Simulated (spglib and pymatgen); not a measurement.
Space group P-1 (No. 2); a = 6.510 Å, b = 7.892 Å, c = 13.516 Å, α = 87.66°, β = 77.71°, γ = 71.96°

```
atom  site  symmetry       x       y       z
----  ----  --------  ------  ------  ------
Cs      2i         1  0.6475  0.2250  0.5956
Cs      2i         1  0.1527  0.7044  0.0795
Ni      2i         1  0.0601  0.2328  0.2633
N       2i         1  0.7465  0.4603  0.2033
N       2i         1  0.1821  0.0402  0.6890
N       2i         1  0.4895  0.1246  0.1216
N       2i         1  0.1905  0.3436  0.4036
O       2i         1  0.9817  0.0039  0.2533
O       2i         1  0.1181  0.2067  0.4115
O       2i         1  0.3644  0.0685  0.1955
O       2i         1  0.4257  0.2831  0.0946
O       2i         1  0.1930  0.1921  0.7046
O       2i         1  0.6706  0.0167  0.0799
O       2i         1  0.5998  0.5762  0.1726
O       2i         1  0.7344  0.4207  0.2969
O       2i         1  0.6839  0.0661  0.3780
O       2i         1  0.1908  0.4215  0.3185
O       2i         1  0.9280  0.3705  0.1424
O       2i         1  0.2526  0.3949  0.4737
```

Q: Which lines does a powder of this crystal give with Cu Kα radiation (λ = 1.54184 Å)?

A: Simulated powder pattern, Cu Kα, λ = 1.54184 Å (kinematic, ideal powder, no thermal factors, no anomalous dispersion; the 30 strongest lines at most, above 1 %, up to 2θ = 90°):

```tsv
2θ (°)	d (Å)	I/Imax (%)	hkl
15.73	5.635	17	(110)
17.36	5.108	45	(-1 0 1)
18.82	4.715	70	(112)
21.52	4.128	28	(1 -1 0)
22.34	3.980	33	(103)
23.16	3.841	37	(0 -1 3)
23.36	3.808	20	(113)
23.53	3.780	97	(1 -1 2)
23.58	3.773	15	(-1 1 1)
23.72	3.752	66	(013)
23.72	3.751	44	(020)
25.37	3.511	100	(1 2 -1)
27.46	3.248	41	(-1 0 3)
27.58	3.235	29	(211)
27.67	3.224	30	(022)
29.78	3.000	27	(202)
30.39	2.941	38	(2 1 -1)
32.28	2.773	23	(222)
33.80	2.652	31	(1 1 -4)
34.07	2.632	26	(105)
35.70	2.515	19	(1 -2 3)
36.17	2.483	26	(132)
36.39	2.469	18	(0 -3 1)
37.18	2.418	45	(-2 1 1)
37.49	2.399	15	(-1 1 4)
39.62	2.275	19	(215)
41.02	2.200	19	(006)
43.03	2.102	16	(321)
43.96	2.060	15	(301)
47.33	1.921	16	(0 -2 6)
```

The structure is the DFT-relaxed one (GGA, GGA+U or r2SCAN) of Materials Project entry mp-557503. Analysis: spglib and pymatgen, 0.01 Å.
